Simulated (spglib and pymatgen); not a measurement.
Space group P-3m1 (No. 164); a = 5.2327 Å, b = 5.2327 Å, c = 6.0425 Å, α = 90.00°, β = 90.00°, γ = 120.00°

```tsv
atom	site	symmetry	x	y	z
Mg	1a	-3m.	0.0000	0.0000	0.0000
Al	2d	3m.	0.6667	0.3333	0.2942
H	6i	.m.	0.3351	0.1676	0.1899
H	2d	3m.	0.3333	0.6667	0.4404
```

### Question
Which lines does a powder of this crystal give with Cu Kα radiation (λ = 1.54184 Å)?

### Answer
Simulated powder pattern, Cu Kα, λ = 1.54184 Å (kinematic, ideal powder, no thermal factors, no anomalous dispersion; the 30 strongest lines at most, above 1 %, up to 2θ = 90°):

```tsv
2θ (°)	d (Å)	I/Imax (%)	hkl
14.66	6.043	2.2	(0001)
24.55	3.625	100	(1 0 -1 1)+(0 1 -1 1)
29.57	3.021	1.9	(0002)
34.27	2.616	37	(1 1 -2 0)
35.72	2.514	26	(0 1 -1 2)+(1 0 -1 2)
42.61	2.122	15	(0 2 -2 1)+(2 0 -2 1)
45.01	2.014	2.8	(0003)
45.88	1.978	1.3	(1 1 -2 2)
49.52	1.841	4.8	(0 1 -1 3)+(1 0 -1 3)
50.34	1.813	12	(2 0 -2 2)+(0 2 -2 2)
55.79	1.648	18	(2 1 -3 1)+(1 2 -3 1)
57.77	1.596	11	(1 1 -2 3)
61.37	1.511	7.3	(3 0 -3 0)+(0004)
61.61	1.505	2.1	(2 0 -2 3)+(0 2 -2 3)
62.31	1.490	10	(1 2 -3 2)+(2 1 -3 2)
65.09	1.433	3.3	(1 0 -1 4)+(0 1 -1 4)
72.21	1.308	7.5	(2 2 -4 0)+(1 1 -2 4)
72.43	1.305	2.8	(1 2 -3 3)+(2 1 -3 3)
75.66	1.257	2.6	(0 2 -2 4)+(2 0 -2 4)
77.58	1.231	6.4	(1 3 -4 1)+(3 1 -4 1)
79.28	1.208	4.1	(3 0 -3 3)+(0 3 -3 3)
82.63	1.168	2.3	(1 0 -1 5)+(0 1 -1 5)
83.26	1.160	4.5	(3 1 -4 2)+(1 3 -4 2)
85.76	1.133	3.0	(2 1 -3 4)+(1 2 -3 4)
87.63	1.114	2.0	(4 0 -4 1)+(0 4 -4 1)
89.29	1.097	3.2	(2 2 -4 3)+(1 1 -2 5)
```

The structure is the DFT-relaxed one (GGA, GGA+U or r2SCAN) of Materials Project entry mp-23709. By spglib and pymatgen, symprec 0.01 Å.
